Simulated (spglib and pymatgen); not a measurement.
Space group P2₁/m (No. 11); a = 5.561 Å, b = 16.847 Å, c = 5.572 Å, α = γ = 90.00°, β = 107.24°

| atom | site | symmetry | x | y | z |
|---|---|---|---|---|---|
| K | 2e | m | 0.8778 | 0.2500 | 0.1352 |
| Sb | 4f | 1 | 0.6143 | 0.0771 | 0.3854 |
| Sb | 2a | -1 | 0.0000 | 0.0000 | 0.0000 |
| Sb | 4f | 1 | 0.2325 | 0.1382 | 0.7687 |
| O | 2e | m | 0.1830 | 0.2500 | 0.8114 |
| O | 4f | 1 | 0.4475 | 0.1496 | 0.5547 |
| O | 4f | 1 | 0.0147 | 0.1129 | 0.9840 |
| O | 4f | 1 | 0.3097 | 0.0002 | 0.3110 |
| O | 4f | 1 | 0.0678 | 0.6315 | 0.5236 |
| O | 4f | 1 | 0.5233 | 0.1332 | 0.0706 |
| O | 4f | 1 | 0.2278 | 0.0101 | 0.7765 |

**Question.** Generate every atomic position in the conventional cell.

**Answer.** 38 atoms, in fractional coordinates:

| atom | x | y | z |
|---|---|---|---|
| K | 0.1222 | 0.7500 | 0.8648 |
| K | 0.8778 | 0.2500 | 0.1352 |
| Sb | 0.3857 | 0.5771 | 0.6146 |
| Sb | 0.3857 | 0.9229 | 0.6146 |
| Sb | 0.6143 | 0.0771 | 0.3854 |
| Sb | 0.6143 | 0.4229 | 0.3854 |
| Sb | 0.0000 | 0.0000 | 0.0000 |
| Sb | 0.0000 | 0.5000 | 0.0000 |
| Sb | 0.2325 | 0.1382 | 0.7687 |
| Sb | 0.2325 | 0.3618 | 0.7687 |
| Sb | 0.7675 | 0.6382 | 0.2313 |
| Sb | 0.7675 | 0.8618 | 0.2313 |
| O | 0.1830 | 0.2500 | 0.8114 |
| O | 0.8170 | 0.7500 | 0.1886 |
| O | 0.4475 | 0.1496 | 0.5547 |
| O | 0.4475 | 0.3504 | 0.5547 |
| O | 0.5525 | 0.6496 | 0.4453 |
| O | 0.5525 | 0.8504 | 0.4453 |
| O | 0.0147 | 0.1129 | 0.9840 |
| O | 0.0147 | 0.3871 | 0.9840 |
| O | 0.9853 | 0.6129 | 0.0160 |
| O | 0.9853 | 0.8871 | 0.0160 |
| O | 0.3097 | 0.0002 | 0.3110 |
| O | 0.3097 | 0.4998 | 0.3110 |
| O | 0.6903 | 0.5002 | 0.6890 |
| O | 0.6903 | 0.9998 | 0.6890 |
| O | 0.0678 | 0.6315 | 0.5236 |
| O | 0.0678 | 0.8685 | 0.5236 |
| O | 0.9322 | 0.1315 | 0.4764 |
| O | 0.9322 | 0.3685 | 0.4764 |
| O | 0.4767 | 0.6332 | 0.9294 |
| O | 0.4767 | 0.8668 | 0.9294 |
| O | 0.5233 | 0.1332 | 0.0706 |
| O | 0.5233 | 0.3668 | 0.0706 |
| O | 0.2278 | 0.0101 | 0.7765 |
| O | 0.2278 | 0.4899 | 0.7765 |
| O | 0.7722 | 0.5101 | 0.2235 |
| O | 0.7722 | 0.9899 | 0.2235 |

Coordinates from mp-1223385 of the Materials Project (computed, not measured). (spglib and pymatgen; tolerance 0.01 Å.)
